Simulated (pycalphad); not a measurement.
CALPHAD calculation (pycalphad, COST 507 light-alloy database (1999)), 1 atm. The data set is of 1999 and partly superseded. Kinetics are ignored, which matters at the lower temperatures.

Molar enthalpy of Zr-0.27V (at.%) in equilibrium (SER reference):

```csv
T (K),H (kJ/mol),phases
2400,92.81,liquid
2250,86.49,liquid
2175,83.32,liquid
2100,59.43,bcc
2025,56.78,bcc
1950,54.21,bcc
1800,49.24,bcc
1650,44.49,bcc
1500,39.93,bcc
1350,35.53,bcc
1200,31.26,bcc
1050,22.52,hcp
900,17.63,hcp
750,12.94,hcp
600,8.41,hcp + V2ZR
```

Cooling from 2175 K to 2100 K, across the freezing range, releases 23.9 kJ/mol, or 262 J/g. The slope is 42 J/(mol K) in the liquid and 35 J/(mol K) just below the solidus, where it includes any heat of precipitation. Liquidus 2125 K, solidus 2119 K. Changes were sought between steps of 75 K, so a narrower field can be missed.

Database names, with the compositions (at.%) that they take in these runs: V2ZR: V 67 Zr 33.
